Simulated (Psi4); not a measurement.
HNa, triplet, at the geometry of the source list (a higher spin typed on purpose: for a closed-shell molecule this is an excited state), atoms displaced at random by about 0.002 Å a coordinate; Psi4 1.11 with BLYP/aug-cc-pVDZ.

Input for Psi4:
```
memory 2 GB

molecule mol {
0 3
Na    0.436275    0.131123   -0.636445
H    -0.432738   -0.132401    0.633760
}

set {
  basis aug-cc-pvdz
  reference uks
}

energy('blyp')
print_variables()
```

What the program printed (banner, timings and long lists left out):

```
   => Loading Basis Set <=

    Name: AUG-CC-PVDZ
    Role: ORBITAL
    Keyword: BASIS

         ---------------------------------------------------------
                                   SCF
               by Justin Turney, Rob Parrish, Andy Simmonett
                          and Daniel G. A. Smith
                              UKS Reference
         ---------------------------------------------------------

  ==> Geometry <==

    Molecular point group: c2v
    Full point group: C_inf_v

    Geometry (in Angstrom), charge = 0, multiplicity = 3:

       Center              X                  Y                   Z               Mass
    ------------   -----------------  -----------------  -----------------  -----------------
         NA          -0.000000000000     0.000000000000    -0.065575055939    22.989769282000
         H            0.000000000000     0.000000000000     1.495850329653     1.007825032230

  Running in c2v symmetry.

  Rotational constants: A = ************  B =      7.16147  C =      7.16147 [cm^-1]
  Rotational constants: A = ************  B = 214695.37105  C = 214695.37105 [MHz]
  Nuclear repulsion =    3.727971487516443

  Charge       = 0
  Multiplicity = 3
  Electrons    = 12
  Nalpha       = 7
  Nbeta        = 5

  ==> Algorithm <==

  SCF Algorithm Type is DF.
  DIIS enabled.
  MOM disabled.
  Fractional occupation disabled.
  Guess Type is SAD.
  Energy threshold   = 1.00e-06
  Density threshold  = 1.00e-06
  Integral threshold = 1.00e-12

  ==> Primary Basis <==

  Basis Set: AUG-CC-PVDZ
    Blend: AUG-CC-PVDZ
    Number of shells: 16
    Number of basis functions: 36
    Number of Cartesian functions: 38
    Spherical Harmonics?: true
    Max angular momentum: 2

  ==> DFT Potential <==

   => LibXC <=

    Version 7.1.2
    S. Lehtola, C. Steigemann, M. J. T. Oliveira, and M. A. L. Marques,  SoftwareX 7, 1–5 (2018) (10.1016/j.softx.2017.11.002)

   => Composite Functional: BLYP <=

    BLYP GGA Exchange-Correlation Functional

    P.J. Stephens et. al., J. Phys. Chem., 98, 11623-11627, 1994
    B. Miehlich et. al., Chem. Phys. Lett., 157(3), 200-206 1989

    Deriv               =              1
    GGA                 =           TRUE
    Meta                =          FALSE

    Exchange Hybrid     =          FALSE
    MP2 Hybrid          =          FALSE

   => Exchange Functionals <=

    1.0000     XC_GGA_X_B88

   => Correlation Functionals <=

    1.0000     XC_GGA_C_LYP

   => LibXC Density Thresholds  <==

    XC_GGA_C_LYP:  1.00E-14
    XC_GGA_X_B88:  1.00E-15

   => Molecular Quadrature <=

    Radial Scheme          =       TREUTLER
    Pruning Scheme         =           NONE
    Nuclear Scheme         =       TREUTLER

    Blocking Scheme        =         OCTREE
    BS radius alpha        =              1
    Pruning alpha          =              1
    Radial Points          =             75
    Spherical Points       =            302
    Total Points           =          44840
    Total Blocks           =            416
    Max Points             =            256
    Max Functions          =             36
    Weights Tolerance      =       1.00E-15

   => Loading Basis Set <=

    Name: (AUG-CC-PVDZ AUX)
    Role: JKFIT
    Keyword: DF_BASIS_SCF

  ==> Integral Setup <==

  SCF_SUBTYPE=INCORE selected. In-core MEM_DF algorithm will be used.
  Using in-core AOs.

  ==> MemDFJK: Density-Fitted J/K Matrices <==

    J tasked:                   Yes
    K tasked:                    No
    wK tasked:                   No
    Algorithm:                 Core
    Schwarz Cutoff:           1E-12
    Mask sparsity (%):       0.0000
    Fitting Condition:        1E-10

   => Auxiliary Basis Set <=

  Basis Set: (AUG-CC-PVDZ AUX)
    Blend: AUG-CC-PVDZ-JKFIT + DEF2-UNIVERSAL-JKFIT
    Number of shells: 46
    Number of basis functions: 144
    Number of Cartesian functions: 172
    Spherical Harmonics?: true
    Max angular momentum: 4

  Minimum eigenvalue in the overlap matrix is 2.4473463223E-03.
  Reciprocal condition number of the overlap matrix is 5.7440666529E-04.
    Using symmetric orthogonalization.

  ==> Pre-Iterations <==

  SCF Guess: Superposition of Atomic Densities via on-the-fly atomic UHF (no occupation information).

   -------------------------
    Irrep   Nso     Nmo
   -------------------------
     A1        18      18
     A2         2       2
     B1         8       8
     B2         8       8
   -------------------------
    Total      36      36
   -------------------------

  ==> Iterations <==

                           Total Energy        Delta E     RMS |[F,P]|

   @DF-UKS iter SAD:  -162.69794565065177   -1.62698e+02   0.00000e+00
   @DF-UKS iter   1:  -162.71454893544896   -1.66033e-02   1.42029e-03 ADIIS/DIIS
   @DF-UKS iter   2:  -162.71667769878195   -2.12876e-03   2.22929e-04 ADIIS/DIIS
   @DF-UKS iter   3:  -162.71671378627309   -3.60875e-05   5.40318e-05 DIIS
   @DF-UKS iter   4:  -162.71671519739584   -1.41112e-06   5.68363e-06 DIIS
   @DF-UKS iter   5:  -162.71671523624565   -3.88498e-08   6.74346e-07 DIIS
  Energy and wave function converged.

  ==> Post-Iterations <==

   Electrons on quadrature grid:
      Nalpha   =    6.9999921868 ; deviation = -7.813e-06
      Nbeta    =    4.9999981782 ; deviation = -1.822e-06
      Ntotal   =   11.9999903649 ; deviation = -9.635e-06

   @Spin Contamination Metric:   5.805294300E-05
   @S^2 Expected:                2.000000000E+00
   @S^2 Observed:                2.000058053E+00
   @S   Expected:                1.000000000E+00
   @S   Observed:                1.000000000E+00

    Orbital Energies [Eh]
    ---------------------

    Alpha Occupied:

[...]
       5A1    -0.084402

    Alpha Virtual:

[...]
    Beta Occupied:

[...]
    Beta Virtual:

[...]
       8B2     1.656174

    Final Occupation by Irrep:
             A1    A2    B1    B2
    DOCC [     3,    0,    1,    1 ]
    SOCC [     2,    0,    0,    0 ]
    NA   [     5,    0,    1,    1 ]
    NB   [     3,    0,    1,    1 ]

  @DF-UKS Final Energy:  -162.71671523624565

   => Energetics <=

    Nuclear Repulsion Energy =              3.7279714875164429
    One-Electron Energy =                -235.2056520954716916
    Two-Electron Energy =                  83.5112410332535404
    DFT Exchange-Correlation Energy =     -14.7502756615439257
    Empirical Dispersion Energy =           0.0000000000000000
    VV10 Nonlocal Energy =                  0.0000000000000000
    Total Energy =                       -162.7167152362456477

  UHF NO Occupations:
  HONO-2 :    3 A1 1.9999731
  HONO-1 :    4 A1 1.0000000
  HONO-0 :    5 A1 1.0000000
  LUNO+0 :    6 A1 0.0000269
  LUNO+1 :    2 B1 0.0000010
  LUNO+2 :    2 B2 0.0000010
  LUNO+3 :    7 A1 0.0000001

Computation Completed

Properties will be evaluated at   0.000000,   0.000000,   0.000000 [a0]

Properties computed using the SCF density matrix

 Multipole Moments:

 ------------------------------------------------------------------------------------
     Multipole            Electronic (a.u.)      Nuclear  (a.u.)        Total (a.u.)
 ------------------------------------------------------------------------------------

 L = 1.  Multiply by 2.5417464519 to convert [e a0] to [Debye]
 Dipole X            :          0.0000000            0.0000000            0.0000000
 Dipole Y            :          0.0000000           -0.0000000           -0.0000000
 Dipole Z            :         -0.0492407            1.4636396            1.4143989
 Magnitude           :                                                    1.4143989

 ------------------------------------------------------------------------------------

  Variable Map:
  ----------------------------------------------------------------------------
[...]
  Array Variable Map:
  ----------------------------------------------------------------------------
[...]
[...]
```
